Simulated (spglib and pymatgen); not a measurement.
```yaml
crystal:
  lattice:
    - [6.90066, 0.00000, 0.00000]
    - [0.00000, 4.15448, 0.00000]
    - [0.00000, 0.00000, 7.12212]
  atoms:
    - { symbol: Tb, position: [0.48956, 0.25000, 0.79896] }
    - { symbol: Tb, position: [0.51044, 0.75000, 0.20104] }
    - { symbol: Tb, position: [0.01044, 0.75000, 0.29896] }
    - { symbol: Tb, position: [0.98956, 0.25000, 0.70104] }
    - { symbol: Si, position: [0.80957, 0.25000, 0.08880] }
    - { symbol: Si, position: [0.19043, 0.75000, 0.91120] }
    - { symbol: Si, position: [0.69043, 0.75000, 0.58880] }
    - { symbol: Si, position: [0.30957, 0.25000, 0.41120] }
    - { symbol: Ni, position: [0.68393, 0.25000, 0.41908] }
    - { symbol: Ni, position: [0.31607, 0.75000, 0.58092] }
    - { symbol: Ni, position: [0.81607, 0.75000, 0.91908] }
    - { symbol: Ni, position: [0.18393, 0.25000, 0.08092] }
```

Task: Give the reciprocal lattice vectors (with 2π) and the volume of the Brillouin zone.

Result: rows in 1/Å:
```
0.9105  0.0000  0.0000
0.0000  1.5124  0.0000
0.0000  0.0000  0.8822
```

Zone volume 1.215 Å⁻³.

Task: How many irreducible k-points remain of a Γ-centred 4×6×3 mesh, with time reversal?

Result: 24 of 72.

The structure is the DFT-relaxed one (GGA, GGA+U or r2SCAN) of Materials Project entry mp-1208359. Analysis: spglib and pymatgen, 0.01 Å.
